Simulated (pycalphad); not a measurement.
Effect of Zn content in Cu-Zn

Source of the numbers: pycalphad with the COST 507 light-alloy database (1999); pressure 1 atm. No gas phase is included, though pure Zn would boil below 1273 K. The data set is of 1999 and partly superseded. Phase fractions are per mole of atoms. Diffusion is slow at the low end, where real alloys seldom reach equilibrium.

| alloy | liquidus (K) | first solid | solidus (K) | phases at 650 K |
|---|---|---|---|---|
| Cu-20.34Zn (wt.%) | 1273 | fcc | 1250 | fcc 1.00 |
| Cu-40.43Zn (wt.%) | 1169 | bcc | 1163 | fcc 0.80, ordered bcc (B2) 0.20 |
| Cu-79.96Zn (wt.%) | 982 | CUZN_GAMMA | 868 | hcp 1.00 |

Database names, with the compositions (at.%) that they take in these runs: CUZN_GAMMA: Zn 64-66 Cu 34-36. In Cu-Zn the hcp model also describes the ε phase near CuZn₄.
